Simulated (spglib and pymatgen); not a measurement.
Space group P4/mbm (No. 127); a = b = 5.323 Å, c = 3.542 Å, α = β = γ = 90.00°

| atom | site | symmetry | x | y | z |
|---|---|---|---|---|---|
| Ho | 2a | 4/m.. | 0.0000 | 0.0000 | 0.0000 |
| B | 4h | m.2m | 0.1362 | 0.3638 | 0.5000 |
| C | 4h | m.2m | 0.3375 | 0.1625 | 0.5000 |

Decompose the zone-centre vibrations into irreducible representations and say which are IR or Raman active.

Point group 4/mmm, 10 atoms in the primitive cell, 30 modes. Γ = 2A1g + 2A2g + 2B1g + 2B2g + 2Eg + A1u + 3A2u + 2B1u + 6Eu. Acoustic: A2u + Eu. IR active: 2A2u + 5Eu. Raman active: 2A1g + 2B1g + 2B2g + 2Eg. Silent: 2A2g + A1u + 2B1u. (Labels as in phonopy's character tables, standard setting.)

Structure: Materials Project mp-20410, relaxed with DFT. (spglib and pymatgen; tolerance 0.01 Å.)
